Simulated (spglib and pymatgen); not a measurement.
This cell was written in a non-standard basis with a shifted origin.

```yaml
crystal:
  lattice:
    - [0.37632, 0.62057, 5.53862]
    - [-4.34939, 3.19650, 1.01974]
    - [-5.05710, -0.17778, 5.41479]
  atoms:
    - { symbol: Ga, position: [0.75096, 0.22653, 0.32858] }
    - { symbol: Ga, position: [0.34056, 0.63693, 0.30035] }
    - { symbol: Ga, position: [0.87359, 0.10390, 0.98881] }
    - { symbol: Ho, position: [0.05204, 0.92545, 0.61277] }
    - { symbol: Ho, position: [0.55429, 0.42320, 0.69791] }
    - { symbol: Ni, position: [0.25184, 0.72565, 0.98454] }
```

Question: Reduce this cell to its standard setting and name the space group.

Answer: Monoclinic, point group m, Pearson symbol mS12; the primitive cell holds 6 atoms. Sites, in one of the equivalent choices of origin:

Space group Cm (No. 8); a = 10.112 Å, b = 4.294 Å, c = 7.028 Å, α = γ = 90.00°, β = 132.88°

```
atom  site  symmetry       x       y       z
----  ----  --------  ------  ------  ------
Ho      2a         m  0.4606  0.0000  0.7088
Ho      2a         m  0.0457  0.5000  0.2962
Ga      2a         m  0.1482  0.0000  0.6849
Ga      2a         m  0.1764  0.0000  0.1235
Ga      2a         m  0.3367  0.5000  0.9064
Ni      2a         m  0.3324  0.5000  0.2803
```

Structure: Materials Project mp-1224099, relaxed with DFT. By spglib and pymatgen, symprec 0.01 Å.
